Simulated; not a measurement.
```
PbSe
1.0
    4.30742     0.00000     0.00000
   -2.15371     3.73033     0.00000
    0.00000     0.00000     7.58696
Pb Se
2 2
Direct
  0.00000   0.00000   0.00000
  0.00000   0.00000   0.50000
  0.33333   0.66667   0.25000
  0.66667   0.33333   0.75000
```

**Question.** Give the reciprocal lattice vectors (with 2π) and the volume of the Brillouin zone.

**Answer.** rows in 1/Å:
```
1.4587  0.8422  0.0000
0.0000  1.6843  0.0000
0.0000  0.0000  0.8282
```

Zone volume 2.035 Å⁻³.

**Question.** Reduce the Γ-centred 6×6×3 Monkhorst–Pack mesh by symmetry and time reversal: how many points are left?

**Answer.** 14 of 108.

Relaxed structure: PBE, not spin-polarised, no dispersion term. The cell is a decorated prototype, which may or may not be a known phase. (spglib and pymatgen; tolerance 0.01 Å.)
